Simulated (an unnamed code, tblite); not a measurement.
Bond stretch in SMILES CCl. The C1–Cl5 bond (C1 also carries H, H, H; Cl5 carries nothing else) is varied alone, starting from the PBE0/def2-TZVP optimised geometry.

- GFN2-xTB, 300 K electronic temperature (tblite)
- MRCISD+Q = FIC MRCISD+Q on CASSCF(2,2)/cc-pVTZ, frozen core in the unnamed code

Energies relative to the lowest point of each curve near equilibrium, in kJ/mol; the last columns give the difference from MRCISD+Q:

```json
[
 {"R / Å": "1.44", "GFN2-xTB": "185.7", "MRCISD+Q": "241.1", "GFN2-xTB − MRCISD+Q": "-55.4"},
 {"R / Å": "1.50", "GFN2-xTB": "111.7", "MRCISD+Q": "147.3", "GFN2-xTB − MRCISD+Q": "-35.6"},
 {"R / Å": "1.59", "GFN2-xTB": "43.3", "MRCISD+Q": "59.0", "GFN2-xTB − MRCISD+Q": "-15.7"},
 {"R / Å": "1.67", "GFN2-xTB": "12.3", "MRCISD+Q": "18.1", "GFN2-xTB − MRCISD+Q": "-5.8"},
 {"R / Å": "1.71", "GFN2-xTB": "4.4", "MRCISD+Q": "7.3", "GFN2-xTB − MRCISD+Q": "-2.8"},
 {"R / Å": "1.77", "GFN2-xTB": "0.0", "MRCISD+Q": "0.0", "GFN2-xTB − MRCISD+Q": "0.0"},
 {"R / Å": "1.85", "GFN2-xTB": "5.0", "MRCISD+Q": "3.1", "GFN2-xTB − MRCISD+Q": "1.9"},
 {"R / Å": "1.87", "GFN2-xTB": "7.8", "MRCISD+Q": "5.6", "GFN2-xTB − MRCISD+Q": "2.3"},
 {"R / Å": "1.96", "GFN2-xTB": "26.7", "MRCISD+Q": "23.1", "GFN2-xTB − MRCISD+Q": "3.6"},
 {"R / Å": "2.03", "GFN2-xTB": "46.6", "MRCISD+Q": "41.7", "GFN2-xTB − MRCISD+Q": "4.9"},
 {"R / Å": "2.16", "GFN2-xTB": "91.4", "MRCISD+Q": "82.7", "GFN2-xTB − MRCISD+Q": "8.6"},
 {"R / Å": "2.43", "GFN2-xTB": "193.2", "MRCISD+Q": "172.8", "GFN2-xTB − MRCISD+Q": "20.4"},
 {"R / Å": "2.70", "GFN2-xTB": "281.0", "MRCISD+Q": "249.2", "GFN2-xTB − MRCISD+Q": "31.8"},
 {"R / Å": "2.95", "GFN2-xTB": "340.1", "MRCISD+Q": "300.0", "GFN2-xTB − MRCISD+Q": "40.0"},
 {"R / Å": "3.23", "GFN2-xTB": "382.7", "MRCISD+Q": "334.7", "GFN2-xTB − MRCISD+Q": "48.0"},
 {"R / Å": "3.54", "GFN2-xTB": "—", "MRCISD+Q": "353.8", "GFN2-xTB − MRCISD+Q": "—"},
 {"R / Å": "3.89", "GFN2-xTB": "—", "MRCISD+Q": "362.8", "GFN2-xTB − MRCISD+Q": "—"},
 {"R / Å": "4.37", "GFN2-xTB": "—", "MRCISD+Q": "367.0", "GFN2-xTB − MRCISD+Q": "—"},
 {"R / Å": "4.70", "GFN2-xTB": "—", "MRCISD+Q": "368.0", "GFN2-xTB − MRCISD+Q": "—"},
 {"R / Å": "5.31", "GFN2-xTB": "—", "MRCISD+Q": "368.7", "GFN2-xTB − MRCISD+Q": "—"},
 {"R / Å": "6.28", "GFN2-xTB": "—", "MRCISD+Q": "369.1", "GFN2-xTB − MRCISD+Q": "—"}
]
```

GFN2-xTB is furthest from MRCISD+Q at 1.44 (-55.4 kJ/mol, below); its mean absolute difference over the points is 18.5 kJ/mol.

Dashes: no converged value, or the column stops at the first point that the program doubted or that broke a chosen test of continuity, which isn't proof of a fault.
